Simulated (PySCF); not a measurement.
Gas-phase reaction: SiF2 + SiCl4 = SiCl2F2 + SiCl2

Computed with PySCF (xtb for GFN2) and rigid-rotor harmonic-oscillator thermochemistry at 1 bar. † marks an energy on the PBE0/def2-TZVP geometry and frequencies; other levels use their own. MP2 and CCSD(T) freeze the core. 6-31G* has spherical d functions here. All species are closed-shell singlets. MP2 isn't extrapolated to the basis-set limit; its ΔH°(298 K) is 2.4 kJ in def2-SVP and -2.4 kJ in def2-TZVPP. CCSD(T) isn't extrapolated to the basis-set limit; its ΔH°(298 K) is -2.7 kJ in def2-SVP and -9.1 kJ in def2-TZVPP. The harmonic model lacks anharmonicity and excited electronic states, which grow with temperature; levels with a mode under 35 cm⁻¹ are left out.

```tsv
level	ΔE electronic, kJ	ΔH°(298 K), kJ	ΔS°(298 K), J/K	ΔG°(1600 K), kJ
BLYP/def2-TZVP†	-16	-15	16	-39
CCSD(T)/def2-SVP†	-4	-3	16	-27
CCSD(T)/def2-TZVPP†	-10	-9	16	-34
GFN2-xTB	-17	-16	17	-41
HF/6-31G*	-28	-27	17	-54
M06-2X/def2-TZVP†	-17	-16	16	-40
MP2/def2-SVP†	1	2	16	-22
MP2/def2-TZVPP†	-3	-2	16	-27
PBE0/def2-SVP†	-10	-9	16	-34
ωB97M-V/def2-TZVP†	-4	-3	16	-28
```
ΔH° is lowest at HF/6-31G* and highest at MP2/def2-SVP†. No reference value is set beside these.
